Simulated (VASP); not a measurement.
# CaCdSO: structure and properties in VASP, part 4 of 9

Aim: relax CaCdSO, then compute properties on the relaxed cell. The cell is invented: it takes the structure of a Materials Project entry for Cd2TeS (space group 156 there), with some of its atoms replaced by other elements, volume scaled by an estimate. It may not be a known or stable phase. The atoms of the start are displaced at random from the sites of a P3m1 cell.

VASP 6.6.1, plane waves and PAW; the level of theory is named at each step.

So far, gap on the k-mesh (eV): step 3 (rough relaxation of the start cell) 0.440; step 4 (relaxing cell and atoms (PW91)) 0.438; step 5 (single point with fields (PW91)) 0.438.

The structure was built from a prototype and need not be the compound's stable phase.

## (7) Density of states (PW91)

Level of this step: PW91; plane waves and PAW (Cd, Ca_sv, S, O); invented cell (VASP).

Here the states are counted by energy and projected on the atoms. The mesh is finer than in the run before.

Input file INCAR:

```
SYSTEM = CaCdSO
PREC = Accurate
ENCUT = 520
EDIFF = 1E-06
NELM = 100
ISMEAR = -5
SIGMA = 0.05
LREAL = .FALSE.
ALGO = Normal
GGA = 91
NBANDS = 31
LORBIT = 11
LWAVE = .FALSE.
LCHARG = .FALSE.
KPAR = 2
NEDOS = 2001
```

Input file POSCAR:

```
CaCdSO
1.0
    3.9936749257      0.0040281019      0.0069132978
   -1.9932527652      3.4498953505      0.0020860786
    0.0103428554      0.0070203426      6.6224962385
Cd Ca S O
1 1 1 1
Direct
    0.6665824043      0.3379400382      0.5222417658
    0.9972965735      0.0019716231      0.9575065359
    0.6615469554      0.3338062330      0.1450350425
    0.9975140668      0.0030691058      0.6235846559
```

Input file KPOINTS:

```
Automatic mesh
0
Gamma
11 11 6
0 0 0
```

PAW data sets: Cd, Ca_sv, S and O (PBE family, release 64).

Run with:

```
$ mpirun -np 2 vasp_std
```

Log:

```text
[... set-up lines as in an earlier step ...]
 entering main loop
       N       E                     dE             d eps       ncg     rms          rms(c)
DAV:   1     0.270681485238E+03    0.27068E+03   -0.15678E+04 22568   0.102E+03
DAV:   2    -0.331558848914E+01   -0.27400E+03   -0.25695E+03 25215   0.293E+02
DAV:   3    -0.202656783512E+02   -0.16950E+02   -0.16748E+02 29637   0.719E+01
DAV:   4    -0.210493192153E+02   -0.78364E+00   -0.77996E+00 32411   0.989E+00
DAV:   5    -0.210548275315E+02   -0.55083E-02   -0.55082E-02 27900   0.105E+00    0.109E+01
DAV:   6    -0.177471357027E+02    0.33077E+01   -0.75480E+00 27872   0.338E+01    0.806E+00
DAV:   7    -0.174526148645E+02    0.29452E+00   -0.21566E+00 26810   0.845E+00    0.475E+00
DAV:   8    -0.173495422358E+02    0.10307E+00   -0.33171E-01 25951   0.369E+00    0.170E+00
DAV:   9    -0.173520197928E+02   -0.24776E-02   -0.47413E-02 27222   0.143E+00    0.438E-01
DAV:  10    -0.173523542562E+02   -0.33446E-03   -0.26088E-03 25851   0.289E-01    0.260E-01
DAV:  11    -0.173533651490E+02   -0.10109E-02   -0.99353E-04 25907   0.208E-01    0.917E-02
DAV:  12    -0.173536546517E+02   -0.28950E-03   -0.39144E-04 28826   0.975E-02    0.437E-02
DAV:  13    -0.173537025565E+02   -0.47905E-04   -0.57219E-05 25844   0.388E-02    0.109E-02
DAV:  14    -0.173537038308E+02   -0.12743E-05   -0.54140E-06 26863   0.140E-02    0.260E-03
DAV:  15    -0.173537044187E+02   -0.58787E-06   -0.64264E-07 21321   0.416E-03
   1 F= -.17353704E+02 E0= -.17353704E+02  d E =0.000000E+00
```

Elapsed: 3.6 min, on 2 MPI ranks of Intel Xeon 6975P-C (Granite Rapids), shared host; peak memory 2 GiB; 7.1 min of CPU time.

From OUTCAR (step 7):

```text
   k-points           NKPTS =    364   k-points in BZ     NKDIM =    364   number of bands    NBANDS=     31

   NELECT =      34.0000    total number of electrons

 E-fermi :   0.5024

 k-point     1 :       0.0000    0.0000    0.0000
  band No.  band energies     occupation
    ...
     13      -0.2326      2.00000
     14      -0.2291      2.00000
     15      -0.1632      2.00000
     16       0.3797      2.00000
     17       0.3908      2.00000
     18       0.9150      0.00000
     19       6.3341      0.00000
     20       6.3598      0.00000
     21       6.7024      0.00000
     22       7.1262      0.00000
    ...

  Total       -0.0002233      0.0150634     -0.0037638     -0.0023912     -0.0064005     -0.0053591
  in kB       -0.0039193      0.2643522     -0.0660522     -0.0419641     -0.1123237     -0.0940481
  external PRESSURE =       0.0647936 kB  Pullay stress =       0.0000000 kB

 POSITION                                       TOTAL-FORCE (eV/Angst)
 -----------------------------------------------------------------------------------
      1.99391      1.17221      3.46386        -0.000137     -0.000024      0.004791
      3.98885      0.01754      6.34798        -0.001372      0.004499      0.001627
      1.97814      1.15528      0.96576         0.000174     -0.003500     -0.003940
      3.98408      0.01898      4.13659         0.001335     -0.000976     -0.002478
 -----------------------------------------------------------------------------------
    total drift:                                0.000116      0.000153      0.000461

  FREE ENERGIE OF THE ION-ELECTRON SYSTEM (eV)
  ---------------------------------------------------
  free  energy   TOTEN  =       -17.3537044187 eV

  energy  without entropy=      -17.3537044187  energy(sigma->0) =      -17.35370442

[... 6 parts as in an earlier step ...]

[... 10 further parts left out ...]
```

This step gave:

```
irreducible k-points           : 364
Fermi energy                   : 0.5024 eV
pressure                       : 0.006479 GPa
gap on the k-mesh              : 0.4368 eV
least direct gap on the k-mesh : 0.5242 eV
```

The density of states has structure finer than the step of the table below, so its rows give means over 0.5 eV, whole bins alone (the curve runs from -12.0 to 7.74 eV). Peaks (eV: height): total -6.88: 28.3, -6.71: 29.8, -1.44: 8.42, 4.34: 9.79; O p -3.06: 1.29, -1.69: 2.49, -1.44: 2.95, -0.67: 2.87; S p -1.69: 1.24, -1.44: 1.15, -0.67: 1.48, -0.08: 3.50; Cd s -3.06: 0.679, -2.71: 0.537, 3.58: 0.237, 4.34: 0.352; Ca d -0.08: 0.469, 4.34: 2.33, 6.21: 2.10, 6.81: 1.69.

States under -12.0 eV and over 7.7 eV are left out. Table of density of states by energy, zero at the valence-band top; means over each step; 7 of 8 lines; values in states/eV/cell:

```csv
energy (eV),total,O p,S p,Cd s,Ca d,Cd d,Cd p
-11.0,0,0,0,0,0,0,0
-10.5,3.67,2.8e-4,0.00162,0.0249,0.0207,0.129,0.0174
-10.0,0.348,1.1e-5,1.6e-4,0.00238,0.00271,0.0130,0.00165
-9.5,0,0,0,0,0,0,0
-9.0,0,0,0,0,0,0,0
-8.5,0,0,0,0,0,0,0
-8.0,0,0,0,0,0,0,0
-7.5,0,0,0,0,0,0,0
-7.0,9.04,0.136,0.0410,0.00216,0.00356,8.18,0.00168
-6.5,11.0,0.0513,0.0304,0.00462,0.00371,10.2,0.00192
-6.0,0,0,0,0,0,0,0
-5.5,0,0,0,0,0,0,0
-5.0,0,0,0,0,0,0,0
-4.5,0,0,0,0,0,0,0
-4.0,0,0,0,0,0,0,0
-3.5,0.0393,0.0118,0.00214,0.00625,3.2e-4,5.5e-4,3.5e-4
-3.0,2.98,0.833,0.218,0.476,0.0319,0.0605,0.0211
-2.5,0.985,0.182,0.148,0.135,0.0110,0.0221,0.0114
-2.0,1.15,0.406,0.127,0.00688,0.0178,0.0235,0.0459
-1.5,5.38,1.83,0.738,0.0296,0.0957,0.166,0.165
-1.0,5.77,1.79,1.11,0.0107,0.133,0.211,0.118
-0.5,4.68,1.21,1.24,0.00297,0.168,0.132,0.0378
0.0,3.04,0.136,1.36,4.0e-4,0.170,0.0361,0.00234
0.5,0.00784,7.2e-4,1.7e-4,0.00161,4.4e-5,0,1.1e-4
1.0,0.0882,0.0106,0.00340,0.0170,9.7e-4,6.3e-4,0.00173
1.5,0.199,0.0273,0.0104,0.0363,0.00239,0.00132,0.00506
2.0,0.360,0.0529,0.0231,0.0633,0.00409,0.00206,0.0114
2.5,0.492,0.0841,0.0275,0.0825,0.00631,0.00245,0.0173
3.0,0.690,0.124,0.0305,0.110,0.0153,0.00353,0.0262
3.5,1.27,0.196,0.0381,0.188,0.0683,0.00886,0.0494
4.0,0.932,0.137,0.0191,0.108,0.103,0.00651,0.0286
4.5,3.59,0.209,0.0855,0.148,0.850,0.0230,0.0556
5.0,1.54,0.0722,0.0698,0.138,0.399,0.0105,0.0427
5.5,2.24,0.0860,0.101,0.0820,0.663,0.0290,0.0919
6.0,3.74,0.151,0.117,0.0921,1.34,0.0394,0.119
6.5,3.08,0.124,0.0621,0.0931,1.06,0.0303,0.102
7.0,2.82,0.0780,0.0564,0.0686,1.31,0.0198,0.0754
```

The gap on this mesh is 0.44 eV. In the top eV of the valence band the largest shares in the PAW spheres are S p 30 % and O p 21 %. The rest lies in smaller channels or between the spheres.

[end of part 4 of 9]

[Lines on the potential files, build, host, timing and source positions are cut from VASP's logs without a mark.]

[Logs are printed without paths, hosts, clocks, repeated set-up lines and the standing remarks that a program may print on its own settings, such as how far it seeks lower states.]

[Hosts, paths, dates, database ids (printed as entryN), source tags and the programs' standing remarks are cut or masked in the printed files.]

[A measured line is paired with the nearest computed mode of its activity, which favours agreement.]

[In band tables of VASP the shares of atoms and orbitals are scaled to a sum of 1 inside the atoms' spheres.]
